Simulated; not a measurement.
H2AlFN, SMILES `[NH2][Al-][F]` (lower singlet) (charge -1, multiplicity 1). This singlet lies 1.74 eV below the relaxed triplet at the level frozen-core CCSD(T)/aug-cc-pVTZ // PBE0-D3(BJ)/def2-TZVPD.

Level of theory: B3LYP/aug-cc-pVTZ // PBE0-D3(BJ)/def2-TZVPD.

Input for the program:
```yaml
crystal:
  periodic: [false, false, false]
  atoms:
    - { symbol: N, position_ang: [-0.658103, -0.023437, -0.003404] }
    - { symbol: Al, position_ang: [0.95377, -0.916253, 0.059485] }
    - { symbol: F, position_ang: [2.036931, 0.435746, -0.010593] }
    - { symbol: H, position_ang: [-0.772612, 0.98185, -0.062381] }
    - { symbol: H, position_ang: [-1.559988, -0.477906, 0.016896] }
basis:
  gaussian: { orbitals: aug-cc-pVTZ }
hamiltonian:
  xc: b3lyp
total_charge: -1
```

Output:

```
Functional definition: B3LYP
894 factors; their error is unknown
mean field evaluation 1: about -10838.1148 eV, gradient 4.8e1 eV
mean field evaluation 2: about -10813.3814 eV, gradient 1.0e2 eV
mean field evaluation 4: about -10842.3815 eV, gradient 9.5e0 eV
mean field evaluation 8: about -10842.5127 eV, gradient 1.8e-1 eV
mean field evaluation 16: about -10842.5128 eV, gradient 1.6e-5 eV
mean field -10842.51276926 eV, -398.4549949513 hartree, gradient 1.6e-5 eV, S^2 0.000000; 0 other end points of the search recorded, 0 dependent functions left out
reference -10842.51298660 eV, -398.4550029383 hartree; 16, 16 occupied and 172, 172 virtual orbitals, 894 factors
Total energy: -10842.51298660 eV, -398.4550029383 hartree
```
